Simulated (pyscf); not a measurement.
`[OH][SiH3]` + `[Br][SnH3]` -> `[SiH3][O][SnH3]` + `[BrH]`, a four-centre exchange (singlet surface; H–O, Br–Sn broken, O–Sn, Br–H formed). PySCF, gas phase, ωB97X-D3(BJ)/def2-SVP geometries. Energies in kJ/mol from the separated reactants.

Small-basis levels: PySCF, no dispersion term, spherical d functions. 

Task: In single points SVWN5/6-31G*+LANL2DZ puts the saddle at -10.2 kJ/mol and the reaction energy at +68.5 kJ/mol. Should these be trusted to within a few kcal/mol? Compare with ωB97M-D3(BJ)/def2-TZVP.

Result: ωB97M-D3(BJ)/def2-TZVP gives ΔE‡ = 67.2 kJ/mol and ΔE = +70.2 kJ/mol. SVWN5/6-31G*+LANL2DZ lies 77.4 kJ/mol under it in the barrier and 1.6 kJ/mol under it in the reaction energy, so on this step it does not hold to within 12.6 kJ/mol. ωB97M-D3(BJ)/def2-TZVP has limits of its own. On the reactant side the descent ends in a complex (not fully relaxed), 22.1 kJ/mol under the separated species and 90.5 kJ/mol under the saddle at ωB97X-D3(BJ)/def2-TZVP. On the product side the descent ends in a complex, 26.8 kJ/mol under the separated species and 14.7 kJ/mol under the saddle at ωB97X-D3(BJ)/def2-TZVP. At ωB97M-D3(BJ) the saddle lies under the separated products, which points to a path from their complex (located at ωB97X-D3(BJ) alone), and parting the products costs more than the saddle. One saddle was located; it need not be the lowest between these sides. In the def2 sets elements up to Kr have no core potential. In the def2 sets elements past Kr carry core potentials, without spin-orbit coupling.
